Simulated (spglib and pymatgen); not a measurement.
Total pair distribution g(r) of the ideal crystal, all pairs weighted alike, broadened by a Gaussian of σ = 0.08 Å:

```json
[
 {"r (Å)": "2.1", "g(r)": "0.00"},
 {"r (Å)": "2.2", "g(r)": "0.01"},
 {"r (Å)": "2.3", "g(r)": "0.27"},
 {"r (Å)": "2.4", "g(r)": "2.06"},
 {"r (Å)": "2.5", "g(r)": "3.93"},
 {"r (Å)": "2.6", "g(r)": "2.41"},
 {"r (Å)": "2.7", "g(r)": "1.01"},
 {"r (Å)": "2.8", "g(r)": "0.94"},
 {"r (Å)": "2.9", "g(r)": "1.08"},
 {"r (Å)": "3.0", "g(r)": "1.42"},
 {"r (Å)": "3.1", "g(r)": "1.88"},
 {"r (Å)": "3.2", "g(r)": "1.92"},
 {"r (Å)": "3.3", "g(r)": "1.15"},
 {"r (Å)": "3.4", "g(r)": "0.49"},
 {"r (Å)": "3.5", "g(r)": "0.28"},
 {"r (Å)": "3.6", "g(r)": "0.37"},
 {"r (Å)": "3.7", "g(r)": "0.96"},
 {"r (Å)": "3.8", "g(r)": "1.06"},
 {"r (Å)": "3.9", "g(r)": "0.98"},
 {"r (Å)": "4.0", "g(r)": "0.88"},
 {"r (Å)": "4.1", "g(r)": "0.59"},
 {"r (Å)": "4.2", "g(r)": "0.45"},
 {"r (Å)": "4.3", "g(r)": "0.81"},
 {"r (Å)": "4.4", "g(r)": "0.86"},
 {"r (Å)": "4.5", "g(r)": "0.61"},
 {"r (Å)": "4.6", "g(r)": "0.73"},
 {"r (Å)": "4.7", "g(r)": "1.33"},
 {"r (Å)": "4.8", "g(r)": "1.28"},
 {"r (Å)": "4.9", "g(r)": "1.17"},
 {"r (Å)": "5.0", "g(r)": "1.46"},
 {"r (Å)": "5.1", "g(r)": "1.62"},
 {"r (Å)": "5.2", "g(r)": "1.18"},
 {"r (Å)": "5.3", "g(r)": "0.43"},
 {"r (Å)": "5.4", "g(r)": "0.47"},
 {"r (Å)": "5.5", "g(r)": "1.03"},
 {"r (Å)": "5.6", "g(r)": "1.31"},
 {"r (Å)": "5.7", "g(r)": "1.24"},
 {"r (Å)": "5.8", "g(r)": "1.08"},
 {"r (Å)": "5.9", "g(r)": "0.87"},
 {"r (Å)": "6.0", "g(r)": "0.79"}
]
```

### Question
Pick the candidate that matches the pair distribution.
(A) Sm3Si6N11, P4bm (No. 100), a = b = 10.0099 Å, c = 4.8547 Å, α = β = γ = 90.00°
(B) SmSi3Pt, I4mm (No. 107), a = b = 4.3203 Å, c = 9.5951 Å, α = β = γ = 90.00°
(C) Sm2Re3Si5, P4/mnc (No. 128), a = b = 10.9869 Å, c = 5.6267 Å, α = β = γ = 90.00°
(D) Sm2Fe3Si5, P4/mnc (No. 128), a = b = 10.4540 Å, c = 5.5859 Å, α = β = γ = 90.00°

### Answer
C, Sm2Re3Si5, P4/mnc (No. 128), a = b = 10.9869 Å, c = 5.6267 Å, α = β = γ = 90.00°

Other candidates: Sm2Fe3Si5, DFT-relaxed, Materials Project mp-1200246; Sm3Si6N11, DFT-relaxed, Materials Project mp-16995; SmSi3Pt, DFT-relaxed, Materials Project mp-1207214.

Coordinates from mp-1197504 of the Materials Project (computed, not measured). Analysis: spglib and pymatgen, 0.01 Å.
